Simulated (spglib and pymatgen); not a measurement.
Space group P-3m1 (No. 164); a = b = 3.287 Å, c = 8.824 Å, α = β = 90.00°, γ = 120.00°

| atom | site | symmetry | x | y | z |
|---|---|---|---|---|---|
| Ta | 2d | 3m. | 0.3333 | 0.6667 | 0.1342 |
| C | 1a | -3m. | 0.0000 | 0.0000 | 0.0000 |
| S | 2d | 3m. | 0.6667 | 0.3333 | 0.3159 |

Task: List all atoms of the conventional cell.

Result: 5 atoms, in fractional coordinates:

| atom | x | y | z |
|---|---|---|---|
| Ta | 0.3333 | 0.6667 | 0.1342 |
| Ta | 0.6667 | 0.3333 | 0.8658 |
| C | 0.0000 | 0.0000 | 0.0000 |
| S | 0.3333 | 0.6667 | 0.6841 |
| S | 0.6667 | 0.3333 | 0.3159 |

Structure: Materials Project mp-559976, relaxed with DFT. (spglib and pymatgen; tolerance 0.01 Å.)
